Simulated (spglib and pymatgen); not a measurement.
Space group R-3, hexagonal axes (No. 148); a = 7.234 Å, b = 7.234 Å, c = 20.565 Å, α = 90.00°, β = 90.00°, γ = 120.00°

| atom | site | symmetry | x | y | z |
|---|---|---|---|---|---|
| K | 6c | 3. | 0.0000 | 0.0000 | 0.1423 |
| Ca | 6c | 3. | 0.0000 | 0.0000 | 0.3410 |
| Cl | 18f | 1 | 0.0392 | 0.3177 | 0.2572 |

Task: Treat the ions as point charges K +1, Ca +2, Cl -1: what are the Madelung potentials and the lattice sum per formula unit?

Result: Ewald energy -32.98 eV per KCaCl3 (-3182 kJ/mol). Potentials: K (6c) -8.49 V, Ca (6c) -15.33 V, Cl (18f) 8.94 V (zero of potential: the cell average). This is the point-charge term alone, without repulsion, polarisation or covalency.

Coordinates from mp-998421 of the Materials Project (computed, not measured). Analysis: spglib and pymatgen, 0.01 Å.
